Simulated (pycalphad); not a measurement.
Source of the numbers: pycalphad with the COST 507 light-alloy database (1999); pressure 1 atm. These are 1990s assessments: newer ones move some temperatures and phases. Kinetics are ignored, which matters at the lower temperatures.

Molar enthalpy of Al-27.9Cr (at.%) in equilibrium (SER reference):

```json
[
 {"T (K)": "2400", "H (kJ/mol)": "76.44", "phases": "liquid"},
 {"T (K)": "2250", "H (kJ/mol)": "70.91", "phases": "liquid"},
 {"T (K)": "2100", "H (kJ/mol)": "65.39", "phases": "liquid"},
 {"T (K)": "1950", "H (kJ/mol)": "59.93", "phases": "liquid"},
 {"T (K)": "1800", "H (kJ/mol)": "54.54", "phases": "liquid"},
 {"T (K)": "1650", "H (kJ/mol)": "49.27", "phases": "liquid"},
 {"T (K)": "1575", "H (kJ/mol)": "46.67", "phases": "liquid"},
 {"T (K)": "1500", "H (kJ/mol)": "40.73", "phases": "liquid + AL8CR5_H"},
 {"T (K)": "1350", "H (kJ/mol)": "24.86", "phases": "AL9CR4_H + liquid"},
 {"T (K)": "1275", "H (kJ/mol)": "11.29", "phases": "AL9CR4_L + AL4CR"},
 {"T (K)": "1200", "H (kJ/mol)": "8.82", "phases": "AL9CR4_L + AL4CR"},
 {"T (K)": "1050", "H (kJ/mol)": "3.94", "phases": "AL9CR4_L + AL4CR"},
 {"T (K)": "900", "H (kJ/mol)": "-0.96", "phases": "AL9CR4_L + AL4CR"},
 {"T (K)": "750", "H (kJ/mol)": "-5.58", "phases": "AL9CR4_L + AL4CR"},
 {"T (K)": "600", "H (kJ/mol)": "-9.88", "phases": "AL9CR4_L + AL4CR"}
]
```

Cooling from 1575 K to 1275 K, across the freezing range, releases 35.4 kJ/mol, or 1040 J/g. The slope is 35 J/(mol K) in the liquid and 33 J/(mol K) just below the solidus, where it includes any heat of precipitation. Liquidus 1532 K, solidus 1298 K. Changes were sought between steps of 75 K, so a narrower field can be missed.

Database names, with the compositions (at.%) that they take in these runs: AL8CR5_H: Al 62 Cr 38; AL9CR4_H: Al 69 Cr 31; AL9CR4_L: Al 69 Cr 31; AL4CR: Al 80 Cr 20.
